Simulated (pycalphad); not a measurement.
Phase fractions of Al-97.51Ta (wt.%)

Source of the numbers: pycalphad with the COST 507 light-alloy database (1999); pressure 1 atm. No gas phase is included, though pure Al would boil below 3050 K. The data set is of 1999 and partly superseded. Phase fractions are per mole of atoms. Kinetics are ignored, which matters at the lower temperatures.

```csv
T (K),LIQUID,BCC_A2,SIGMA
3050,1.000,-,-
2950,0.822,0.178,-
2850,0.640,0.360,-
2750,0.524,0.476,-
2650,0.436,0.564,-
2550,0.359,0.641,-
2450,0.281,0.719,-
2350,0.190,0.810,-
2250,-,0.833,0.167
2150,-,0.761,0.239
2050,-,0.705,0.295
1950,-,0.661,0.339
1850,-,0.625,0.375
1750,-,0.595,0.405
1650,-,0.570,0.430
1550,-,0.549,0.451
1450,-,0.530,0.470
1350,-,0.515,0.485
1250,-,0.501,0.499
1150,-,0.490,0.510
1050,-,0.480,0.520
950,-,0.472,0.528
850,-,0.466,0.534
750,-,0.461,0.539
650,-,0.457,0.543
550,-,0.455,0.545
```

Database names, with the compositions (at.%) that they take in these runs: SIGMA: Ta 72 Al 27. BCC_A2 is bcc.
